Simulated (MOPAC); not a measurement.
A run for MOPAC: AM1 on CH6BFSi (SMILES CB(F)[SiH3]), a point of a torsion scan.

```
AM1 1SCF PRECISE CHARGE=0 THREADS=1
CH6BFSi

C      1.56888477 1     0.20620581 1    -0.13626105 1
B      0.24582180 1    -0.27890893 1     0.57903215 1
F      0.40369557 1    -0.90458255 1     1.73931725 1
Si    -1.58766985 1    -0.03827540 1    -0.13283899 1
H      1.85318699 1    -0.52898612 1    -0.89150900 1
H      2.41298385 1     0.29935677 1     0.54475978 1
H      1.44395526 1     1.14845430 1    -0.66547907 1
H     -2.28362116 1     1.09015278 1     0.50327548 1
H     -2.45496218 1    -1.20689954 1     0.06340365 1
H     -1.60671923 1     0.24482073 1    -1.57470745 1
```

The log:

```
*******************************************************************************
 **                                                                           **
 **                              MOPAC v23.2.5                                **
 **                                                                           **
 *******************************************************************************
 ** MOPAC's Digital Object Identifier: https://doi.org/10.5281/zenodo.6511958 **
 **                                                                           **
 ** Please cite the open-source release paper for use of this MOPAC version:  **
 ** J. E. Moussa and J. J. P. Stewart (2026)                                  **
 ** MOPAC: An open-source semiempirical molecular orbital program             **
 ** J. Open Source Softw., 11(119), 8025, https://doi.org/10.21105/joss.08025 **
 *******************************************************************************

                              AM1 CALCULATION RESULTS

 *******************************************************************************
 *  AM1        - The AM1 Hamiltonian to be used
 *
 *
 *
 *                 CHARGE ON SYSTEM = 0
 *
 *
 *
 *  PRECISE    - TIGHTER CRITERIA TO BE USED
 *  1SCF       - DO 1 SCF AND THEN STOP
 *  THREADS=1  - MULTI-THREADING NOT USED
 *  T=         - A TIME OF 172800.0 SECONDS REQUESTED
 *  DUMP=N     - RESTART FILE WRITTEN EVERY 7200.0 SECONDS REQUESTED
 *******************************************************************************
AM1 1SCF PRECISE CHARGE=0 THREADS=1
 CH6BFSi

   ATOM   CHEMICAL          X               Y               Z
  NUMBER   SYMBOL      (ANGSTROMS)     (ANGSTROMS)     (ANGSTROMS)

     1       C          1.56888477  *   0.20620581  *  -0.13626105  *
     2       B          0.24582180  *  -0.27890893  *   0.57903215  *
     3       F          0.40369557  *  -0.90458255  *   1.73931725  *
     4      Si         -1.58766985  *  -0.03827540  *  -0.13283899  *
     5       H          1.85318699  *  -0.52898612  *  -0.89150900  *
     6       H          2.41298385  *   0.29935677  *   0.54475978  *
     7       H          1.44395526  *   1.14845430  *  -0.66547907  *
     8       H         -2.28362116  *   1.09015278  *   0.50327548  *
     9       H         -2.45496218  *  -1.20689954  *   0.06340365  *
    10       H         -1.60671923  *   0.24482073  *  -1.57470745  *



          CARTESIAN COORDINATES

    NO.       ATOM           X           Y           Z

     1         C          1.5689      0.2062     -0.1363
     2         B          0.2458     -0.2789      0.5790
     3         F          0.4037     -0.9046      1.7393
     4        Si         -1.5877     -0.0383     -0.1328
     5         H          1.8532     -0.5290     -0.8915
     6         H          2.4130      0.2994      0.5448
     7         H          1.4440      1.1485     -0.6655
     8         H         -2.2836      1.0902      0.5033
     9         H         -2.4550     -1.2069      0.0634
    10         H         -1.6067      0.2448     -1.5747

  H: (AM1): M.J.S. DEWAR ET AL, J. AM. CHEM. SOC. 107 3902-3909 (1985)
  B: (AM1): M.J.S. DEWAR ET AL, ORGANOMETALLICS, 7, 513-521 (1988)
  C: (AM1): M.J.S. DEWAR ET AL, J. AM. CHEM. SOC. 107 3902-3909 (1985)
  F: (AM1): M.J.S. DEWAR AND E. G. ZOEBISCH, THEOCHEM, 180, 1 (1988).
 Si: (AM1): M.J.S.DEWAR, C. JIE, ORGANOMETALLICS, 6, 1486-1490 (1987).

           Empirical Formula: C H6 B F Si  =    10 atoms



      MOLECULAR POINT GROUP   :   C1


      RHF CALCULATION, NO. OF DOUBLY OCCUPIED LEVELS = 12


 -------------------------------------------------------------------------------
 AM1 1SCF PRECISE CHARGE=0 THREADS=1
 CH6BFSi



     1SCF WAS SPECIFIED, SO BFGS WAS NOT USED
     SCF FIELD WAS ACHIEVED


                              AM1 CALCULATION
                                                       MOPAC v23.2.5 Linux




          FINAL HEAT OF FORMATION =        -79.52654 KCAL/MOL =    -332.73904 KJ/MOL


          COSMO AREA              =        123.82 SQUARE ANGSTROMS
          COSMO VOLUME            =        113.49 CUBIC ANGSTROMS

          IONIZATION POTENTIAL    =         10.256920 EV
          HOMO LUMO ENERGIES (EV) =        -10.257  0.508
          NO. OF FILLED LEVELS    =         12
          MOLECULAR WEIGHT        =         75.9523         POINT GROUP:  C1

          MOLECULAR DIMENSIONS (Angstroms)

            Atom       Atom       Distance
            H     9    H     6     5.11834
            H    10    F     3     3.57640
            H     8    H     5     3.25156


          SCF CALCULATIONS        =          1





   ATOM   CHEMICAL          X               Y               Z
  NUMBER   SYMBOL      (ANGSTROMS)     (ANGSTROMS)     (ANGSTROMS)

     1       C          1.56888477  *   0.20620581  *  -0.13626105  *
     2       B          0.24582180  *  -0.27890893  *   0.57903215  *
     3       F          0.40369557  *  -0.90458255  *   1.73931725  *
     4      Si         -1.58766985  *  -0.03827540  *  -0.13283899  *
     5       H          1.85318699  *  -0.52898612  *  -0.89150900  *
     6       H          2.41298385  *   0.29935677  *   0.54475978  *
     7       H          1.44395526  *   1.14845430  *  -0.66547907  *
     8       H         -2.28362116  *   1.09015278  *   0.50327548  *
     9       H         -2.45496218  *  -1.20689954  *   0.06340365  *
    10       H         -1.60671923  *   0.24482073  *  -1.57470745  *

                             CARTESIAN COORDINATES

   1    C        1.568884770     0.206205810    -0.136261050
   2    B        0.245821800    -0.278908930     0.579032150
   3    F        0.403695570    -0.904582550     1.739317250
   4   Si       -1.587669850    -0.038275400    -0.132838990
   5    H        1.853186990    -0.528986120    -0.891509000
   6    H        2.412983850     0.299356770     0.544759780
   7    H        1.443955260     1.148454300    -0.665479070
   8    H       -2.283621160     1.090152780     0.503275480
   9    H       -2.454962180    -1.206899540     0.063403650
  10    H       -1.606719230     0.244820730    -1.574707450


           Empirical Formula: C H6 B F Si  =    10 atoms



      MOLECULAR POINT GROUP   :   C1


                  EIGENVALUES
 -49.90324 -29.98424 -20.48040 -16.63250 -15.77514 -15.59989 -14.60348 -13.40984
 -13.06771 -12.25947 -12.14544 -10.25692   0.50837   0.90024   1.48553   1.96069
   2.13091   4.35748   4.58745   4.75705   5.28334   6.44154


              NET ATOMIC CHARGES AND DIPOLE CONTRIBUTIONS

  ATOM NO.   TYPE          CHARGE      No. of ELECS.   s-Pop       p-Pop
    1          C          -0.348828        4.3488     1.24093     3.10789
    2          B           0.114004        2.8860     1.25605     1.62995
    3          F          -0.147307        7.1473     1.88290     5.26440
    4         Si           0.545141        3.4549     0.88626     2.56860
    5          H           0.091763        0.9082     0.90824
    6          H           0.084460        0.9155     0.91554
    7          H           0.087128        0.9129     0.91287
    8          H          -0.137415        1.1374     1.13741
    9          H          -0.142535        1.1425     1.14254
   10          H          -0.146413        1.1464     1.14641
 DIPOLE           X         Y         Z       TOTAL
 POINT-CHG.    -0.219     0.345    -0.752     0.856
 HYBRID         0.437    -0.033     0.071     0.444
 SUM            0.218     0.312    -0.681     0.780


          ATOMIC ORBITAL ELECTRON POPULATIONS

     Atom    s        px        py        pz
    1  C   1.24093   1.04326   1.02826   1.03637
    2  B   1.25605   0.77142   0.32783   0.53070
    3  F   1.88290   1.94888   1.74317   1.57236
    4 Si   0.88626   0.85188   0.85972   0.85700
    5  H   0.90824
    6  H   0.91554
    7  H   0.91287
    8  H   1.13741
    9  H   1.14254
   10  H   1.14641

 **********************
 *                    *
 * JOB ENDED NORMALLY *
 *                    *
 **********************




 == MOPAC DONE ==
```

The run finished.

Cost: very roughly 0.04 core-seconds.
